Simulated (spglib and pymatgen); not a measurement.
Space group Fm-3m (No. 225); a = b = c = 8.4133 Å, α = β = γ = 90.00°

| atom | site | symmetry | x | y | z |
|---|---|---|---|---|---|
| Ba | 8c | -43m | 0.2500 | 0.2500 | 0.2500 |
| Lu | 4b | m-3m | 0.5000 | 0.5000 | 0.5000 |
| Mo | 4a | m-3m | 0.0000 | 0.0000 | 0.0000 |
| O | 24e | 4m.m | 0.0000 | 0.0000 | 0.2391 |

Q: How many optical modes are there at Γ, of which symmetry, and which show in IR and Raman spectra?

A: Point group m-3m, 10 atoms in the primitive cell, 30 modes. Γ = A1g + Eg + T1g + 2T2g + 5T1u + T2u. Acoustic: T1u. IR active: 4T1u. Raman active: A1g + Eg + 2T2g. Silent: T1g + T2u. (Labels as in phonopy's character tables, standard setting.)

The structure is the DFT-relaxed one (GGA, GGA+U or r2SCAN) of Materials Project entry mp-1205836. (spglib and pymatgen; tolerance 0.01 Å.)
